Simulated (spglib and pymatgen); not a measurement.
```
CELL_PARAMETERS angstrom
      7.75125     0.00000     0.00000
     -3.87562     6.71278     0.00000
      0.00000     0.00000     4.01464
ATOMIC_POSITIONS crystal
  Ce 0.41349 0.00000 0.50000
  Ce 0.58651 0.58651 0.50000
  Ce 0.00000 0.41349 0.50000
  In 0.00000 0.74857 0.00000
  In 0.74857 0.00000 0.00000
  In 0.25143 0.25143 0.00000
  Pt 0.00000 0.00000 0.50000
  Pt 0.66667 0.33333 0.00000
  Pt 0.33333 0.66667 0.00000
```

Question: Give it as an XYZ file.

Answer: 
```xyz
9
Lattice="7.7512 0.0000 0.0000 -3.8756 6.7128 0.0000 0.0000 0.0000 4.0146" Properties=species:S:1:pos:R:3 pbc="T T T"
Ce     3.2051     0.0000     2.0073
Ce     2.2731     3.9371     2.0073
Ce    -1.6025     2.7757     2.0073
In    -2.9012     5.0250     0.0000
In     5.8024     0.0000     0.0000
In     0.9744     1.6878     0.0000
Pt     0.0000     0.0000     2.0073
Pt     3.8756     2.2376     0.0000
Pt     0.0000     4.4752     0.0000
```

The structure is the DFT-relaxed one (GGA, GGA+U or r2SCAN) of Materials Project entry mp-640922. (spglib and pymatgen; tolerance 0.01 Å.)
